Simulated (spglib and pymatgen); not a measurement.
CeAs₂Au in P4/nmm

Space group P4/nmm, origin choice 1 (No. 129); a = b = 4.106 Å, c = 10.045 Å, α = β = γ = 90.00°

```json
[
 {"atom": "Ce", "site": "2c", "symmetry": "4mm", "x": "0.0000", "y": "0.5000", "z": "0.2284"},
 {"atom": "As", "site": "2c", "symmetry": "4mm", "x": "0.5000", "y": "0.0000", "z": "0.3136"},
 {"atom": "As", "site": "2a", "symmetry": "-4m2", "x": "0.0000", "y": "0.0000", "z": "0.0000"},
 {"atom": "Au", "site": "2b", "symmetry": "-4m2", "x": "0.5000", "y": "0.5000", "z": "0.5000"}
]
```

Q: What layers does a cut along (100) meet, and what is the surface unit cell?

A: Surface mesh 4.106 Å × 10.045 Å, angle 90.0°, area 41.25 Å². The stacking repeats (up to a lateral shift) every 4.106 Å. Layers (atoms within 0.1 Å grouped), per mesh:

```csv
layer,height (Å),atoms,gap to next (Å)
1,0.00,As2 Au Ce,2.05
2,2.05,As2 Au Ce,2.05
```

Coordinates from mp-1226657 of the Materials Project (computed, not measured). By spglib and pymatgen, symprec 0.01 Å.
